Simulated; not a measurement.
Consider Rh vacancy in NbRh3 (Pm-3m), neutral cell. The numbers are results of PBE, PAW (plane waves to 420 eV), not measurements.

Input file (the listed images of the starting path are left out):

Input for a build of the program from before 0.2:
```yaml
crystal:
  lattice:
    - [7.78481152, 0.0, 0.0]
    - [0.0, 7.78481152, 0.0]
    - [0.0, 0.0, 7.78481152]
  atoms:
    - { symbol: Nb, position: [-0.00082191, 0.00495833, 0.00698695] }
    - { symbol: Nb, position: [-0.00042469, 0.00497491, 0.4962391] }
    - { symbol: Nb, position: [-0.00046892, 0.49451324, 0.00676344] }
    - { symbol: Nb, position: [-0.00077548, 0.49432975, 0.49632592] }
    - { symbol: Nb, position: [0.49962068, -0.00183335, 0.00000273] }
    - { symbol: Nb, position: [0.49922497, -0.00179888, 0.50309207] }
    - { symbol: Nb, position: [0.49924408, 0.50117958, 0.00007867] }
    - { symbol: Nb, position: [0.49962084, 0.50119652, 0.50300161] }
    - { symbol: Rh, position: [-0.0005582, 0.24967278, 0.75163068] }
    - { symbol: Rh, position: [-0.00063784, 0.74963751, 0.25156204] }
    - { symbol: Rh, position: [-0.00079373, 0.74966611, 0.75151374] }
    - { symbol: Rh, position: [0.49955759, 0.24965396, 0.2516421] }
    - { symbol: Rh, position: [0.49928387, 0.24965277, 0.75146737] }
    - { symbol: Rh, position: [0.49946463, 0.74956521, 0.25147372] }
    - { symbol: Rh, position: [0.49940253, 0.74962956, 0.75157667] }
    - { symbol: Rh, position: [0.24847577, 0.00127366, 0.25151506] }
    - { symbol: Rh, position: [0.24854266, -0.00073977, 0.75147989] }
    - { symbol: Rh, position: [0.24830563, 0.49802881, 0.25158314] }
    - { symbol: Rh, position: [0.24848843, 0.50002578, 0.7515664] }
    - { symbol: Rh, position: [0.75055449, 0.00140388, 0.25169237] }
    - { symbol: Rh, position: [0.7502613, -0.00072043, 0.75144098] }
    - { symbol: Rh, position: [0.75049209, 0.49799912, 0.25143229] }
    - { symbol: Rh, position: [0.75022161, 0.50008712, 0.75158975] }
    - { symbol: Rh, position: [0.24825731, 0.24952857, 0.00336621] }
    - { symbol: Rh, position: [0.24835013, 0.24966536, 0.49989867] }
    - { symbol: Rh, position: [0.24848435, 0.74965413, 0.00114054] }
    - { symbol: Rh, position: [0.24859469, 0.74968336, 0.50207319] }
    - { symbol: Rh, position: [0.75037197, 0.24970778, 0.003146] }
    - { symbol: Rh, position: [0.75052696, 0.24969315, 0.49991957] }
    - { symbol: Rh, position: [0.7502108, 0.74967412, 0.00123588] }
    - { symbol: Rh, position: [0.75033697, 0.74959584, 0.50187796] }
  symmetry: { detect: false }
basis:
  ecutwfc: 420
  ecutrho_ratio: 4
  xc_grid: 2
kpoints:
  mp_grid: { grid: [2, 2, 2], shift: [0.5, 0.5, 0.5] }
hamiltonian:
  xc: pbe
  dispersion: none
  pseudopotentials: { kind: paw }
scf:
  occupations: { method: fermi_dirac, width: 0.1 }
  n_bands: 286
  lower_state_search: "off"
neb:
  images: 5
  f_tol: 0.05
  max_iterations: 50
  parallel_images: "off"
  order_check: false
  initial_path:
    images:
      # ...
  final_atoms:
    - { symbol: Nb, position: [0.00043942, -0.0001714, 0.00004242] }
    - { symbol: Nb, position: [0.00036348, 0.0002052, 0.50305535] }
    - { symbol: Nb, position: [-0.0065448, 0.50027119, 0.0068341] }
    - { symbol: Nb, position: [-0.00632129, 0.4999182, 0.49638901] }
    - { symbol: Nb, position: [0.49735008, 0.00022431, 0.00007689] }
    - { symbol: Nb, position: [0.49744054, -0.00017156, 0.50307229] }
    - { symbol: Nb, position: [0.50420305, 0.49987397, 0.00685068] }
    - { symbol: Nb, position: [0.50411623, 0.50022476, 0.49620552] }
    - { symbol: Rh, position: [-0.00069839, 0.25096493, 0.7515299] }
    - { symbol: Rh, position: [-0.00270385, 0.74907731, 0.25158355] }
    - { symbol: Rh, position: [-0.00079373, 0.74923848, 0.75154989] }
    - { symbol: Rh, position: [0.50054348, 0.25109915, 0.25154113] }
    - { symbol: Rh, position: [0.49836896, 0.25085459, 0.75155913] }
    - { symbol: Rh, position: [0.50052258, 0.74892232, 0.25156892] }
    - { symbol: Rh, position: [0.49856419, 0.74911231, 0.75147161] }
    - { symbol: Rh, position: [0.24897478, 0.00016541, 0.25152854] }
    - { symbol: Rh, position: [0.24886548, 0.00004675, 0.75150533] }
    - { symbol: Rh, position: [0.24881147, 0.50000748, 0.25154855] }
    - { symbol: Rh, position: [0.24892841, 0.50024301, 0.75154188] }
    - { symbol: Rh, position: [0.74880005, -0.00010831, 0.25152973] }
    - { symbol: Rh, position: [0.74896843, -0.00001535, 0.75144098] }
    - { symbol: Rh, position: [0.99707594, 0.25119197, 0.25140434] }
    - { symbol: Rh, position: [0.74888011, 0.50008712, 0.75151328] }
    - { symbol: Rh, position: [0.24896226, 0.25090662, 0.001136] }
    - { symbol: Rh, position: [0.24887575, 0.25096085, 0.50190155] }
    - { symbol: Rh, position: [0.24900117, 0.74918798, 0.00115534] }
    - { symbol: Rh, position: [0.2488524, 0.74922767, 0.50196289] }
    - { symbol: Rh, position: [0.74892709, 0.25097351, 0.00314943] }
    - { symbol: Rh, position: [0.74885901, 0.25114365, 0.49990458] }
    - { symbol: Rh, position: [0.74874978, 0.74889479, 0.00327965] }
    - { symbol: Rh, position: [0.74900986, 0.74895719, 0.49987489] }
output:
  forces: true
```

What the program printed (shortened: later set-up and iteration lines, positions, band rows cut):

```
WARN dft: RAYON_NUM_THREADS=4 ignored (pool sized by the plan → 4); use --threads N
Pseudopotentials: kind: paw
Pseudopotential: Nb, paw, valence charge 13
Pseudopotential: Rh, paw, valence charge 17
Functional definition: PBE
NEB image 0
Crystal: 31 atoms, lattice volume = 471.785 Å³
Basis set: ecut = 420 eV, 9171 PW (Γ), exchange–correlation on 108×108×108 points (8 copies of the dense FFT grid, shifted against one another)
Bands: 286, of which v1, the nominal top of the filled ones, is band 248 counted from 1 (247 counted from 0)
Symmetry: 1 space group operations
k-points: 4 of 8 (time reversal used)
Initial density: superposition of atomic densities (neutral atoms: chi_scale 0, normalization atom), corrected by the library's trained network
Initial wavefunctions: pseudopotential atomic-orbital guess
Eigensolver: davidson
Functional: x = pbe(κ = 0.804, μ = 0.2195149727645171), c = pbe(β = 0.06672455060314922)
SCF iter   1: F=—  HF=-183699.301021 eV  |F-HF|=—  |Δ(HF+E_count)|=         —  Δρ=6.53e-3  dr2=2.84e-1  ethr=1.77e-3  ⟨swp⟩=5.0  Hψ=3624  notcnv=0
all-band conjugate gradients solve this SCF's bands
preconditioner: auto → Kerker (q_TF=auto, 2.750 Å⁻¹)
SCF iter   2: F=—  HF=-183699.295816 eV  |F-HF|=—  |Δ(HF+E_count)|=   5.21e-3  Δρ=2.96e-3  dr2=6.48e-2  ethr=5.74e-5  ⟨swp⟩=2.0  Hψ=1500  notcnv=0
SCF iter   3: F=—  HF=-183699.292842 eV  |F-HF|=—  |Δ(HF+E_count)|=   2.97e-3  Δρ=5.80e-4  dr2=3.51e-3  ethr=1.31e-5  ⟨swp⟩=1.0  Hψ=1144  notcnv=0
SCF iter   4: F=—  HF=-183699.292682 eV  |F-HF|=—  |Δ(HF+E_count)|=   1.60e-4  Δρ=1.52e-4  dr2=3.58e-4  ethr=7.09e-7  ⟨swp⟩=2.0  Hψ=1640  notcnv=0
SCF iter   5: F=—  HF=-183699.292651 eV  |F-HF|=—  |Δ(HF+E_count)|=   3.13e-5  Δρ=6.53e-5  dr2=5.80e-5  ethr=7.22e-8  ⟨swp⟩=2.0  Hψ=1476  notcnv=0
SCF iter   6: F=—  HF=-183699.294720 eV  |F-HF|=—  |Δ(HF+E_count)|=   2.07e-3  Δρ=2.35e-5  dr2=8.29e-6  ethr=1.17e-8  ⟨swp⟩=2.0  Hψ=1570  notcnv=0
SCF iter   7: F=—  HF=-183699.294720 eV  |F-HF|=—  |Δ(HF+E_count)|=   3.41e-7  Δρ=1.31e-5  dr2=1.76e-6  ethr=1.67e-9  ⟨swp⟩=2.0  Hψ=1533  notcnv=0
SCF iter   8: F=—  HF=-183699.294719 eV  |F-HF|=—  |Δ(HF+E_count)|=   1.53e-7  Δρ=6.53e-6  dr2=1.20e-7  ethr=3.56e-10  ⟨swp⟩=2.0  Hψ=1591  notcnv=0
SCF iter   9: F=-183699.294719 eV  HF=-183699.294719 eV  |F-HF|=5.01e-9  |Δ(HF+E_count)|=  8.73e-10  Δρ=1.45e-6  dr2=1.28e-8  ethr=2.02e-11  ⟨swp⟩=3.0  Hψ=2864  notcnv=0
SCF 1 converged in 9 iterations: F = -183699.294719 eV  dr2 = 1.28e-8
NSCF: frozen V_eff on 4 k-points
the band table was solved once a step of the walk had ended and its energy, with any forces and stress, was formed, with the checks that follow a solve (1978 …
SCF 2 converged in 9 iterations: F = -183699.294719 eV  dr2 = 1.36e-8
NSCF: frozen V_eff on 4 k-points
the band table was solved once a step of the walk had ended and its energy, with any forces and stress, was formed, with the checks that follow a solve (1972 …
NEB end point (image 0): max|allowed force component| = 1.645e-2 eV/Å (the criterion of neb.relax_end_points is 1.000e-2)
NEB end point (image 6): max|allowed force component| = 1.645e-2 eV/Å (the criterion of neb.relax_end_points is 1.000e-2)
SCF 3 converged in 9 iterations: F = -183698.884821 eV  dr2 = 1.53e-8
SCF 4 converged in 8 iterations: F = -183697.977163 eV  dr2 = 5.21e-8
SCF 5 converged in 8 iterations: F = -183697.415298 eV  dr2 = 3.60e-8
SCF 6 converged in 8 iterations: F = -183697.955538 eV  dr2 = 4.98e-8
SCF 7 converged in 9 iterations: F = -183698.870600 eV  dr2 = 1.45e-8
NEB iter   1: max|band force component| = 5.915e-1 eV/Å  barrier→ = 1.8794 eV  barrier← = 1.8794 eV  Δτ_max = 0.0740 Å  (60 SCF iters)
density extrapolation: transplant  |δρ|_rms = 6.492e-2 e/Å³  SAD shift = 1.091e-1 e/Å³
SCF 8 converged in 9 iterations: F = -183698.854718 eV  dr2 = 2.23e-8
density extrapolation: transplant  |δρ|_rms = 6.427e-2 e/Å³  SAD shift = 1.414e-1 e/Å³
SCF 9 converged in 9 iterations: F = -183698.013295 eV  dr2 = 2.92e-8
density extrapolation: transplant  |δρ|_rms = 6.390e-2 e/Å³  SAD shift = 1.514e-1 e/Å³
SCF 10 converged in 9 iterations: F = -183697.549258 eV  dr2 = 1.48e-8
density extrapolation: transplant  |δρ|_rms = 6.427e-2 e/Å³  SAD shift = 1.430e-1 e/Å³
SCF 11 converged in 9 iterations: F = -183698.011023 eV  dr2 = 3.11e-8
density extrapolation: transplant  |δρ|_rms = 6.491e-2 e/Å³  SAD shift = 1.158e-1 e/Å³
SCF 12 converged in 9 iterations: F = -183698.851316 eV  dr2 = 2.92e-8
NEB iter   2: max|band force component| = 2.333e-1 eV/Å  barrier→ = 1.7455 eV  barrier← = 1.7455 eV  CI = image 3  Δτ_max = 0.0233 Å  (45 SCF iters)
density extrapolation: transplant  |δρ|_rms = 6.492e-2 e/Å³  SAD shift = 3.386e-2 e/Å³
SCF 13 converged in 7 iterations: F = -183698.866161 eV  dr2 = 9.87e-8
density extrapolation: transplant  |δρ|_rms = 6.434e-2 e/Å³  SAD shift = 4.216e-2 e/Å³
SCF 14 converged in 8 iterations: F = -183698.031425 eV  dr2 = 2.45e-8
density extrapolation: transplant  |δρ|_rms = 6.405e-2 e/Å³  SAD shift = 4.475e-2 e/Å³
SCF 15 converged in 8 iterations: F = -183697.571834 eV  dr2 = 2.38e-8
density extrapolation: transplant  |δρ|_rms = 6.433e-2 e/Å³  SAD shift = 4.275e-2 e/Å³
SCF 16 converged in 8 iterations: F = -183698.030912 eV  dr2 = 2.58e-8
density extrapolation: transplant  |δρ|_rms = 6.492e-2 e/Å³  SAD shift = 3.570e-2 e/Å³
SCF 17 converged in 8 iterations: F = -183698.865262 eV  dr2 = 2.41e-8
NEB iter   3: max|band force component| = 7.323e-2 eV/Å  barrier→ = 1.7229 eV  barrier← = 1.7229 eV  CI = image 3  Δτ_max = 0.0056 Å  (39 SCF iters)
density extrapolation: transplant  |δρ|_rms = 6.492e-2 e/Å³  SAD shift = 9.483e-3 e/Å³
SCF 18 converged in 6 iterations: F = -183698.867382 eV  dr2 = 4.55e-8
density extrapolation: transplant  |δρ|_rms = 6.433e-2 e/Å³  SAD shift = 1.045e-2 e/Å³
SCF 19 converged in 6 iterations: F = -183698.032978 eV  dr2 = 4.55e-8
density extrapolation: transplant  |δρ|_rms = 6.405e-2 e/Å³  SAD shift = 1.060e-2 e/Å³
SCF 20 converged in 6 iterations: F = -183697.573739 eV  dr2 = 4.32e-8
density extrapolation: transplant  |δρ|_rms = 6.433e-2 e/Å³  SAD shift = 1.016e-2 e/Å³
SCF 21 converged in 6 iterations: F = -183698.032584 eV  dr2 = 5.62e-8
density extrapolation: transplant  |δρ|_rms = 6.491e-2 e/Å³  SAD shift = 9.532e-3 e/Å³
SCF 22 converged in 6 iterations: F = -183698.866647 eV  dr2 = 4.54e-8
NSCF: frozen V_eff on 4 k-points
the band table was solved once a step of the walk had ended and its energy, with any forces and stress, was formed, with the checks that follow a solve (1980 …
NSCF: frozen V_eff on 4 k-points
the band table was solved once a step of the walk had ended and its energy, with any forces and stress, was formed, with the checks that follow a solve (1978 …
NSCF: frozen V_eff on 4 k-points
the band table was solved once a step of the walk had ended and its energy, with any forces and stress, was formed, with the checks that follow a solve (1969 …
NSCF: frozen V_eff on 4 k-points
the band table was solved once a step of the walk had ended and its energy, with any forces and stress, was formed, with the checks that follow a solve (1986 …
NSCF: frozen V_eff on 4 k-points
the band table was solved once a step of the walk had ended and its energy, with any forces and stress, was formed, with the checks that follow a solve (3113 …
NEB iter   4: max|band force component| = 2.072e-2 eV/Å  barrier→ = 1.7210 eV  barrier← = 1.7210 eV  CI = image 3  Δτ_max = 0.0000 Å  (30 SCF iters)
SCF converged after 6 iterations
Free energy (F): -183697.573739 eV
Harris-Foulkes:  -183697.573739 eV  (|F-HF|=2.08e-8)
Internal energy: -183696.840122 eV  (E = F + TS)
E sigma→0 (E₀):  -183697.206930 eV
Entropy (-TS):   -0.733617 eV (-23.665 meV/atom)
Fermi energy:    20.383488 eV
--- Per-component energies (eV) ---
  E_band       = -3016.356000
  E_kinetic    = 16341.307123
  E_local      = -45600.730508  (includes V_loc(G=0)·N_el)
  E_nonlocal   = 9099.976892
  E_hartree    = 16178.167657
  E_xc         = -6513.241902
  E_vxc        = -8117.288173  (∫ρ·V_xc dr)
  E_paw        = -107083.880206  (= ΣΔE_a)
  E_vpaw       = -7095.973966  (= ΣTr[D̂ρ^β])
  E_aug_tail   = 0.020428  (compensation charges beyond the density's cutoff)
  E_ewald      = -66118.459606
  E_smearing   = -0.733617  (= −TS)
  E_closure    = 0.000000  (closes the sum)
  Σ components = -183697.573739   (vs F -183697.573739, Δ=0.00e0)
  [band-id]    e_kinetic+e_local+e_nonlocal+2·e_hartree+e_vxc+e_vpaw+e_augmentation_tail = -3016.352890   (vs E_band -3016.356000, Δ=3.11e-3)
--- Forces (eV/Å), atoms counted from 1 ---
  atom   1  Nb     0.01761542     0.00544236     0.01189906
  atom   2  Nb     0.01260054     0.00994589    -0.01120173
  atom   3  Nb     0.00766794     0.00938584    -0.00298950
  atom   4  Nb     0.01119994     0.00604582     0.00159668
  atom   5  Nb     0.00561369     0.00582147    -0.01384488
  atom   6  Nb     0.00951108     0.00339224     0.01637775
  atom   7  Nb     0.01061455     0.01017240     0.01259632
  atom   8  Nb     0.00574760     0.01460485    -0.01027392
  atom   9  Rh    -0.00901485     0.00042358    -0.00083907
  atom  10  Rh     0.00637360    -0.00406334    -0.00084089
  atom  11  Rh    -0.00037137     0.00058234    -0.00002430
  atom  12  Rh    -0.00084244     0.00304601    -0.00175002
  atom  13  Rh     0.00480011    -0.01412344     0.00074735
  atom  14  Rh    -0.00238214    -0.01637754    -0.00108323
  atom  15  Rh    -0.00110637    -0.00190838    -0.00049599
  atom  16  Rh    -0.01982370    -0.00207695    -0.00120993
  atom  17  Rh    -0.00354053    -0.00161337    -0.00034346
  atom  18  Rh    -0.00389918     0.00552470     0.00004367
  atom  19  Rh     0.00030395     0.00024017    -0.00023954
  atom  20  Rh     0.00097370    -0.00060052    -0.00011255
  atom  21  Rh    -0.01662621     0.00433104    -0.00134500
  atom  22  Rh    -0.01740994    -0.01771168     0.00288457
  atom  23  Rh    -0.00031677    -0.00870791     0.00062330
  atom  24  Rh    -0.00433248    -0.00516018     0.00019842
  atom  25  Rh    -0.00210013    -0.00643881     0.00109563
  atom  26  Rh    -0.00337441    -0.00210118    -0.00757660
  atom  27  Rh    -0.00297234    -0.00392717     0.00847063
  atom  28  Rh     0.00458744     0.00582218     0.00461300
  atom  29  Rh     0.00433198     0.00473521    -0.00543926
  atom  30  Rh    -0.00750028    -0.00094941    -0.00109186
  atom  31  Rh    -0.00630774    -0.00374354    -0.00043377
  max |Σ_I F_I| component: 2.07e-5 eV/Å
--- Band table (eV) ---
  band table: 286 of 286 bands, residual norms ≤ 1.0e-3 eV
--- NEB band (7 images, 4 band iterations, 174 SCF iterations) ---
  forward barrier  = 1.720981 eV
  backward barrier = 1.720981 eV
  lagrangian_above_aufbau_ev (what the smearing adds, to first order; not taken off the barriers): saddle image -0.338885 eV, end points -0.475189 and -0.475189 eV
  climbing image's point = of an order that was not read
  energies are F+E_penalty+E_count in eV, relative to image 0
  image     s (Å)  Δ vs image 0  max|band force component| (eV/Å)
      0    0.0000      0.000000                                 —
      1    0.4831      0.427337                          1.636e-2
      2    0.9664      1.261741                          2.072e-2
  *   3    1.4496      1.720981                          1.982e-2
      4    1.9327      1.262135                          1.955e-2
      5    2.4157      0.428073                          1.674e-2
      6    2.8987      0.000000                                 —
  climbing-image geometry (image 3):
  cell:  # Å, volume = 471.7852 Å³
    - [7.78481152, 0.0, 0.0]
    - [0.0, 7.78481152, 0.0]
    - [0.0, 0.0, 7.78481152]
```
